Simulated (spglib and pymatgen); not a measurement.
Ti$_{4}$S$_{8}$Cl$_{6}$O structure problem

```cif
data_Cl24O4S32Ti16
_chemical_formula_sum 'Ti16 S32 Cl24 O4'
_space_group_name_H-M_alt 'C2/c'
_space_group_IT_number 15
_space_group_name_Hall '-C 2yc'
_cell_length_a 9.65970
_cell_length_b 17.11551
_cell_length_c 13.38672
_cell_angle_alpha 90.000
_cell_angle_beta 107.420
_cell_angle_gamma 90.000
loop_
_atom_site_label
_atom_site_type_symbol
_atom_site_symmetry_multiplicity
_atom_site_Wyckoff_symbol
_atom_site_fract_x
_atom_site_fract_y
_atom_site_fract_z
_atom_site_occupancy
Ti1 Ti 8 f 0.05070 0.18460 0.14880 1
Ti2 Ti 8 f 0.17150 0.03600 0.28680 1
S1 S 8 f 0.20500 0.07100 0.12080 1
S2 S 8 f 0.01070 0.05840 0.67610 1
S3 S 8 f 0.30060 0.15110 0.23400 1
S4 S 8 f 0.10860 0.27900 0.28920 1
Cl1 Cl 8 f 0.17660 0.10890 0.45360 1
Cl2 Cl 8 f 0.05520 0.25380 0.00870 1
Cl3 Cl 8 f 0.12900 0.46750 0.13810 1
O1 O 4 e 0.00000 0.11030 0.25000 1
```

Question: List the strongest reflections for Fe Kα radiation (λ = 1.93735 Å).

Answer: Simulated powder pattern, Fe Kα, λ = 1.93735 Å (kinematic, ideal powder, no thermal factors, no anomalous dispersion; the 30 strongest lines at most, above 1 %, up to 2θ = 90°):

| 2θ (°) | d (Å) | I/Imax (%) | hkl |
|---|---|---|---|
| 13.71 | 8.115 | 98 | (110) |
| 14.18 | 7.850 | 61 | (-1 1 1) |
| 15.66 | 7.110 | 100 | (021) |
| 17.45 | 6.386 | 53 | (002) |
| 18.11 | 6.154 | 65 | (111) |
| 19.16 | 5.819 | 19 | (-1 1 2) |
| 21.82 | 5.118 | 14 | (022) |
| 26.71 | 4.194 | 28 | (-1 3 2) |
| 27.62 | 4.057 | 26 | (220)+(041) |
| 31.19 | 3.603 | 16 | (221) |
| 32.29 | 3.484 | 18 | (-1 3 3) |
| 35.99 | 3.136 | 7.0 | (240) |
| 36.75 | 3.073 | 7.0 | (-2 4 2) |
| 37.78 | 2.992 | 8.3 | (024) |
| 38.87 | 2.911 | 26 | (241) |
| 39.25 | 2.884 | 37 | (-1 3 4) |
| 40.28 | 2.813 | 19 | (-2 4 3) |
| 43.67 | 2.605 | 6.9 | (062) |
| 45.30 | 2.515 | 14 | (331) |
| 45.46 | 2.507 | 9.3 | (-2 4 4) |
| 48.84 | 2.343 | 23 | (-3 5 1) |
| 50.19 | 2.284 | 16 | (332) |
| 51.90 | 2.214 | 12 | (-2 4 5) |
| 52.42 | 2.193 | 6.9 | (045) |
| 53.07 | 2.168 | 12 | (351) |
| 54.70 | 2.109 | 9.5 | (-1 5 5) |
| 60.89 | 1.912 | 7.4 | (083) |
| 61.99 | 1.881 | 9.0 | (-3 7 3) |
| 67.48 | 1.744 | 13 | (206) |
| 70.07 | 1.687 | 8.5 | (283) |

Coordinates from mp-558135 of the Materials Project (computed, not measured). Worked out with spglib and pymatgen to 0.01 Å.
